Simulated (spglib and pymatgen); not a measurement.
```cif
data_Br4Tl4
_chemical_formula_sum 'Tl4 Br4'
_space_group_name_H-M_alt 'Fm-3m'
_space_group_IT_number 225
_space_group_name_Hall '-F 4 2 3'
_cell_length_a 6.68408
_cell_length_b 6.68408
_cell_length_c 6.68408
_cell_angle_alpha 90.000
_cell_angle_beta 90.000
_cell_angle_gamma 90.000
loop_
_atom_site_label
_atom_site_type_symbol
_atom_site_symmetry_multiplicity
_atom_site_Wyckoff_symbol
_atom_site_fract_x
_atom_site_fract_y
_atom_site_fract_z
_atom_site_occupancy
Tl1 Tl 4 a 0.00000 0.00000 0.00000 1
Br1 Br 4 b 0.50000 0.50000 0.50000 1
```

### Question
With the formal charges Tl +1, Br -1, give the electrostatic site potentials and the Ewald energy per formula unit.

### Answer
Ewald energy -7.53 eV per TlBr (-726 kJ/mol). Potentials: Tl (4a) -7.53 V, Br (4b) 7.53 V (zero of potential: the cell average). This is the point-charge term alone, without repulsion, polarisation or covalency.

Coordinates from mp-568560 of the Materials Project (computed, not measured). Worked out with spglib and pymatgen to 0.01 Å.
